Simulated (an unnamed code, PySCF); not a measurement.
Species: C$_{3}$H$_{9}$O, charge 1, multiplicity 1. It need not be the lowest isomer of its formula. 
Coordinates optimised at B3LYP-D3(BJ)/def2-TZVP (unnamed code):
```xyz
13

O      0.0904     1.3779    -0.1878
C     -0.0098    -0.1300     0.4020
H      0.9181     1.8348     0.0488
H     -0.0018     0.0484     1.4756
C     -1.3228    -0.6386    -0.1053
C      1.2295    -0.8049    -0.0967
H     -1.3337    -0.7092    -1.1924
H      1.2384    -0.8768    -1.1838
H     -2.1655    -0.0382     0.2409
H      2.1405    -0.3188     0.2554
H     -1.4601    -1.6426     0.3030
H      1.2325    -1.8181     0.3120
H     -0.6726     1.9384     0.0434
```
Charge +1, spin multiplicity 1.

Total electronic energies in hartree. Cores are frozen in the correlated levels unless marked. Spin-orbit coupling is left out. No relativistic terms. CBS(X,Y): correlation extrapolated as X^-3; Hartree-Fock from the larger set. [CCSD(T)-MP2]/basis is that difference in the basis named.

```
level                                                     program  energy (Eh)
-------------------------------------------------  --------------  -----------
HF/STO-3G                                                 unnamed   -191.10607
HF/def2-TZVPD                                               PySCF   -193.52035
HF-D3(BJ)/def2-TZVPD                                PySCF + dftd3   -193.58255
SVWN5/def2-TZVPD                                          unnamed   -193.06686
PBE-D3(BJ)/def2-TZVPD                             unnamed + dftd3   -194.50383
revPBE/def2-TZVPD                                         unnamed   -194.68864
r2SCAN-D4/def2-TZVPD                              unnamed + dftd4   -194.63721
PBE0/STO-3G                                               unnamed   -192.06822
PBE0-D3(BJ)/def2-TZVP                             unnamed + dftd3   -194.52609
PBE0-D3(BJ)/def2-TZVPD                            unnamed + dftd3   -194.52733
BHLYP-D4/def2-TZVPD                               unnamed + dftd4   -194.64105
r2SCANh/def2-TZVPD                                        unnamed   -194.62723
M06-2X/def2-TZVPD                                           PySCF   -194.65294
CAM-B3LYP-D3(BJ)/def2-TZVPD                       unnamed + dftd3   -194.65869
B2GP-PLYP-D4/def2-TZVPD                           unnamed + dftd4   -194.54143
B2PLYP/def2-TZVPD                                         unnamed   -194.57662
RPA@PBE/cc-pVTZ                                           unnamed   -194.75610
MP2/cc-pVTZ                                               unnamed   -194.28607
SCS-MP2/6-31G                                             unnamed   -193.76182
SCS-MP2/6-31G*                                            unnamed   -193.99811
SCS-MP2/cc-pVDZ                                           unnamed   -194.07699
CCSD(T)/6-31G                                             unnamed   -193.81043
RI-MP2/CBS(cc-pVTZ,cc-pVQZ)+[CCSD(T)-MP2]/cc-pVTZ         unnamed    -194.4589
```

Totals of different functionals don't rank their quality; only differences between species are comparable.
